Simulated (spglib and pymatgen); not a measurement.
```cif
data_Al64Pt28Ti24
_chemical_formula_sum 'Ti24 Al64 Pt28'
_space_group_name_H-M_alt 'Fm-3m'
_space_group_IT_number 225
_space_group_name_Hall '-F 4 2 3'
_cell_length_a 12.15308
_cell_length_b 12.15308
_cell_length_c 12.15308
_cell_angle_alpha 90.000
_cell_angle_beta 90.000
_cell_angle_gamma 90.000
loop_
_atom_site_label
_atom_site_type_symbol
_atom_site_symmetry_multiplicity
_atom_site_Wyckoff_symbol
_atom_site_fract_x
_atom_site_fract_y
_atom_site_fract_z
_atom_site_occupancy
Ti1 Ti 24 e 0.00000 0.00000 0.17324 1
Al1 Al 32 f 0.16116 0.16116 0.16116 1
Al2 Al 32 f 0.37986 0.37986 0.37986 1
Pt1 Pt 24 d 0.00000 0.25000 0.25000 1
Pt2 Pt 4 b 0.50000 0.50000 0.50000 1
```

Task: Which lines does a powder of this crystal give with Cu Kα radiation (λ = 1.54184 Å)?

Result: Simulated powder pattern, Cu Kα, λ = 1.54184 Å (kinematic, ideal powder, no thermal factors, no anomalous dispersion; the 30 strongest lines at most, above 1 %, up to 2θ = 90°):

| 2θ (°) | d (Å) | I/Imax (%) | hkl |
|---|---|---|---|
| 12.62 | 7.017 | 4.0 | (111) |
| 14.58 | 6.077 | 3.6 | (200) |
| 20.67 | 4.297 | 4.7 | (220) |
| 24.29 | 3.664 | 8.5 | (311) |
| 25.39 | 3.508 | 100 | (222) |
| 29.40 | 3.038 | 52 | (400) |
| 32.10 | 2.788 | 10 | (331) |
| 32.96 | 2.718 | 2.3 | (420) |
| 36.21 | 2.481 | 11 | (422) |
| 38.49 | 2.339 | 10 | (333)+(511) |
| 42.06 | 2.148 | 83 | (440) |
| 44.08 | 2.054 | 9.2 | (531) |
| 44.74 | 2.026 | 6.2 | (442)+(600) |
| 47.31 | 1.922 | 1.1 | (620) |
| 49.16 | 1.853 | 1.1 | (533) |
| 49.77 | 1.832 | 70 | (622) |
| 52.14 | 1.754 | 11 | (444) |
| 58.32 | 1.582 | 2.9 | (731)+(553) |
| 60.99 | 1.519 | 13 | (800) |
| 62.56 | 1.485 | 1.1 | (733) |
| 65.13 | 1.432 | 2.7 | (822)+(660) |
| 67.15 | 1.394 | 29 | (662) |
| 69.13 | 1.359 | 19 | (840) |
| 70.61 | 1.334 | 4.0 | (753)+(911) |
| 71.10 | 1.326 | 3.3 | (842) |
| 76.86 | 1.240 | 21 | (844) |
| 78.27 | 1.221 | 5.0 | (933)+(755) |
| 82.48 | 1.169 | 23 | (10 2 2)+(666) |
| 85.73 | 1.133 | 1.7 | (953) |
| 88.04 | 1.109 | 1.6 | (10 4 2) |

Coordinates from mp-978976 of the Materials Project (computed, not measured). (spglib and pymatgen; tolerance 0.01 Å.)
